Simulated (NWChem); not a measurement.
System meant: CH₆O₂Si₂; SMILES O=C([SiH3])O[SiH3]

The following NWChem deck was run.

```
start job
memory heap 200 mb stack 900 mb global 1100 mb
geometry units angstroms noautoz
  O     -1.497286     0.106461    -0.001312
  C     -0.323811     0.419329    -0.000509
  Si     0.347060     2.228226    -0.001152
  O      0.666656    -0.508985     0.001193
  Si     0.215516    -2.169874     0.001369
  H      1.175397     2.426174     1.214522
  H     -0.807592     3.155241    -0.004990
  H      1.181386     2.423437    -1.213158
  H     -0.545733    -2.512824     1.224379
  H      1.525073    -2.861401     0.002053
  H     -0.544769    -2.513369    -1.222077
end
basis spherical
  O library def2-svp
  C library def2-svp
  Si library def2-svp
  H library def2-svp
end
dft
  xc xpbe96 cpbe96
  iterations 4
  mulliken
end
task dft energy
```

End of the output:

```
    Atom       Charge   Shell Charges
 -----------   ------   -------------------------------------------------------
    1 O    8     8.14   1.97  0.93  0.65  2.67  1.88  0.03
    2 C    6     6.06   1.96  0.64  0.34  1.78  1.07  0.26
    3 Si  14    13.61   2.00  1.93  0.69  0.35  5.81  1.36  1.24  0.23
    4 O    8     8.18   1.97  0.93  0.60  2.70  1.97  0.02
    5 Si  14    13.53   2.00  1.93  0.67  0.35  5.81  1.28  1.12  0.36
    6 H    1     1.07   0.64  0.41  0.03
    7 H    1     1.07   0.64  0.41  0.02
    8 H    1     1.07   0.64  0.41  0.03
    9 H    1     1.09   0.64  0.42  0.03
   10 H    1     1.09   0.65  0.42  0.02
   11 H    1     1.09   0.64  0.42  0.03

 center of mass
 --------------
 x =  -0.03281148 y =  -0.00168363 z =   0.00000000

 moments of inertia (a.u.)
 ------------------
        1163.874188763070          -0.000010762625           0.000000000000
          -0.000010762625         218.820851089037           0.000000000000
           0.000000000000           0.000000000000        1339.943134963617

     Multipole analysis of the density
     ---------------------------------

     L   x y z        total         alpha         beta         nuclear
     -   - - -        -----         -----         ----         -------
     0   0 0 0     -0.000000    -28.000000    -28.000000     56.000000

     1   1 0 0      0.467684      0.233842      0.233842     -0.000000
     1   0 1 0      0.000616      0.000308      0.000308      0.000000
     1   0 0 1      0.000000      0.000000      0.000000      0.000000

     2   2 0 0    -37.924838    -73.909975    -73.909975    109.895112
     2   1 1 0      0.400513     -1.102188     -1.102188      2.604889
     2   1 0 1     -0.000000     -0.000000     -0.000000      0.000000
     2   0 2 0    -30.764221   -338.887111   -338.887111    647.010002
     2   0 1 1     -0.000000     -0.000000     -0.000000      0.000000
     2   0 0 2    -33.851863    -27.530924    -27.530924     21.209984

 ------------------------------------------------------------------------
 dft energy failed                                                                                  0
 ------------------------------------------------------------------------
 ------------------------------------------------------------------------
  current input line :
    27: task dft energy
 ------------------------------------------------------------------------
 ------------------------------------------------------------------------
 This type of error is most commonly associated with calculations not reaching convergence criteria
 ------------------------------------------------------------------------
 For more information see the NWChem manual at https://nwchemgit.github.io

0:dft energy failed:Received an Error in Communication
```

Task: What is wrong, and how is it mended?

Result: Convergence was not reached. Cause: the SCF was allowed too few iterations. This input runs:
```
start job
memory heap 200 mb stack 900 mb global 1100 mb
geometry units angstroms noautoz
  O     -1.497286     0.106461    -0.001312
  C     -0.323811     0.419329    -0.000509
  Si     0.347060     2.228226    -0.001152
  O      0.666656    -0.508985     0.001193
  Si     0.215516    -2.169874     0.001369
  H      1.175397     2.426174     1.214522
  H     -0.807592     3.155241    -0.004990
  H      1.181386     2.423437    -1.213158
  H     -0.545733    -2.512824     1.224379
  H      1.525073    -2.861401     0.002053
  H     -0.544769    -2.513369    -1.222077
end
basis spherical
  * library def2-svp
end
dft
  xc xpbe96 cpbe96
  iterations 150
  mulliken
end
task dft energy
```
It converges to -770.32880 Ha (PBE/def2-SVP).
